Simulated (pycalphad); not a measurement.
CALPHAD calculation (pycalphad, COST 507 light-alloy database (1999)), 1 atm. These are 1990s assessments: newer ones move some temperatures and phases. Amounts are mole fractions of atoms.

**Question.** Give the equilibrium state of Mo-13.55Ti (wt.%) at 2650 K.

**Answer.** 
```
T = 2650.00 K, P = 101325 Pa, N = 1 mol of atoms
G = -186954 J/mol, H = 87656 J/mol, S = 103.63 J/(mol K)  (SER reference)
chemical potentials (J/mol): Mo -175786, Ti -222516
phase             fraction      x(Mo)      x(Ti)
BCC_A2              0.7286     0.7884     0.2116
LIQUID              0.2714     0.6874     0.3126
```

BCC_A2 is bcc.
